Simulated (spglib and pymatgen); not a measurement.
Simulated powder pattern, Cu Kα, λ = 1.54184 Å (kinematic, ideal powder, no thermal factors, no anomalous dispersion; the 14 strongest lines at most, above 1 %, up to 2θ = 90°):

```tsv
2θ (°)	I/Imax (%)
27.53	43
30.22	29
32.70	100
35.03	10
37.23	9.1
45.12	27
52.05	27
53.67	16
55.27	31
61.37	8.2
64.29	16
78.03	13
79.35	17
80.67	15
```

Question: To which candidate does the pattern belong?
A. La12Ni6Pb, Im-3 (No. 204), a = b = c = 10.2460 Å, α = β = γ = 90.00°
B. Dy5NiPb3, P6₃/mcm (No. 193), a = b = 9.0892 Å, c = 6.7023 Å, α = β = 90.00°, γ = 120.00°
C. La5NiPb3, P6₃/mcm (No. 193), a = b = 9.6488 Å, c = 7.1951 Å, α = β = 90.00°, γ = 120.00°
D. La5Pb3Se, P6₃/mcm (No. 193), a = b = 9.7100 Å, c = 7.2356 Å, α = β = 90.00°, γ = 120.00°

Answer: A, La12Ni6Pb, Im-3 (No. 204), a = b = c = 10.2460 Å, α = β = γ = 90.00°

Other candidates: Dy5NiPb3, DFT-relaxed, Materials Project mp-640372; La5NiPb3, DFT-relaxed, Materials Project mp-542804; La5Pb3Se, DFT-relaxed, Materials Project mp-1188274.

The structure is the DFT-relaxed one (GGA, GGA+U or r2SCAN) of Materials Project entry mp-1211984. Analysis: spglib and pymatgen, 0.01 Å.
